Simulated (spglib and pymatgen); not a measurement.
Film: Tm3Ir, Pnma (No. 62), a = 7.1238 Å, b = 8.9405 Å, c = 6.3478 Å, α = β = γ = 90.00°.

Substrate: CaF2, Fm-3m (No. 225), a = b = c = 5.5160 Å, α = β = γ = 90.00°; face (001).

Problem. How well do low-index faces of Tm3Ir match CaF2 (001)? Give a small common cell within about 3 % in length and 1 % in angle.

Solution. One answer among several that fit: lattice matching after Zur and McGill, cells up to 250 Å², about 3 % in length and 1 % in angle, strain as put on the film; geometry alone, chemistry at the interface ignored.

```csv
film face,film meshes,substrate meshes,area (Å²),side 1 (Å),side 2 (Å),angle (°),strain 1 (%),strain 2 (%)
(100),4,15,228.2,8.72,26.16,90.0,-2.4,+3.0
(010),none,–,–,–,–,–,–,–
(001),none,–,–,–,–,–,–,–
(110),3,15,228.2,11.70,19.50,90.0,+2.4,+2.4
```

CaF2: The structure is the DFT-relaxed one (GGA, GGA+U or r2SCAN) of Materials Project entry mp-2741.

Structure: Materials Project mp-1188237, relaxed with DFT. Analysis: spglib and pymatgen, 0.01 Å.
